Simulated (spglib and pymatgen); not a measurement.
Space group P6₃ (No. 173); a = b = 9.552 Å, c = 5.950 Å, α = β = 90.00°, γ = 120.00°

| atom | site | symmetry | x | y | z |
|---|---|---|---|---|---|
| Er | 6c | 1 | 0.2504 | 0.3914 | 0.2559 |
| Be | 2b | 3.. | 0.6667 | 0.3333 | 0.3375 |
| Cr | 2a | 3.. | 0.0000 | 0.0000 | 0.4774 |
| S | 6c | 1 | 0.2286 | 0.0830 | 0.2205 |
| S | 6c | 1 | 0.5860 | 0.1032 | 0.4795 |
| S | 2b | 3.. | 0.3333 | 0.6667 | 0.4855 |

Can this crystal be polar, piezoelectric or chiral, and how many independent tensor components has it?


* **Point group**: 6
* **Centre of inversion**: no
* **Chiral (Sohncke) group**: yes
* **Spontaneous polarisation**: allowed, components z
* **Dielectric tensor**: 2 independent; non-zero ε11, ε22, ε33
* **Piezoelectric tensor**: 4 independent; non-zero d14, d15, d24, d25, d31, d32, d33
* **Elastic tensor**: 5 independent; non-zero C11, C12, C13, C22, C23, C33, C44, C55, C66

(Cartesian frame: a along x, b in the xy plane; Voigt indices.)

Structure: Materials Project mp-1192242, relaxed with DFT. Analysis: spglib and pymatgen, 0.01 Å.
